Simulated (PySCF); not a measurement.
Gas-phase reaction: 2 SiHCl3 + 2 SiH → 3 SiCl2 + SiH4

Energies from PySCF, thermal terms from the rigid-rotor harmonic-oscillator model, ideal gas at 1 bar. Table values come from the NASA 1993 polynomials. † marks an energy on the PBE0/def2-TZVP geometry and frequencies; other levels use their own. CCSD(T) freezes the core. 6-31G* has spherical d functions here. Open shells (unrestricted): SiH (multiplicity 2); the rest are closed-shell singlets. Spin-orbit splitting is ignored; it lowers the true energy and changes the entropy of SiH. CCSD(T) isn't extrapolated to the basis-set limit. The table's entry may be an old estimate for SiHCl3, SiH, SiCl2 (not checked at source). Warning, large T1 diagnostic: SiH (CCSD(T)/def2-TZVPP†).

```
level                ΔH°(298 K), kJ
-------------------  --------------
table                        -232.4
BLYP/def2-TZVP†          (withheld)
CCSD(T)/def2-TZVPP†          -212.2
HF/6-31G*                (withheld)
PBE0/def2-SVP†           (withheld)
ωB97X-V/def2-TZVP†           -215.6
```

**Question.** Complete the blanks.

**Answer.** 
- BLYP/def2-TZVP†, ΔH°(298 K), kJ: -289.5
- HF/6-31G*, ΔH°(298 K), kJ: -113.8
- PBE0/def2-SVP†, ΔH°(298 K), kJ: -227.9
